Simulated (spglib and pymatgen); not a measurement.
```
YMnSi
1.0
    3.89978     0.00000     0.00000
    0.00000     3.89978     0.00000
    0.00000     0.00000     7.29856
Y Mn Si
2 2 2
Direct
  0.50000   0.00000   0.66492
  0.00000   0.50000   0.33508
  0.00000   0.00000   0.00000
  0.50000   0.50000   0.00000
  0.00000   0.50000   0.79691
  0.50000   0.00000   0.20309
```

Q: Give the reciprocal lattice vectors (with 2π) and the volume of the Brillouin zone.

A: rows in 1/Å:
```
1.6112  0.0000  0.0000
0.0000  1.6112  0.0000
0.0000  0.0000  0.8609
```

Zone volume 2.235 Å⁻³.

Q: Reduce the Γ-centred 10×10×6 Monkhorst–Pack mesh by symmetry and time reversal: how many points are left?

A: 84 of 600.

The structure is the DFT-relaxed one (GGA, GGA+U or r2SCAN) of Materials Project entry mp-21249. Analysis: spglib and pymatgen, 0.01 Å.
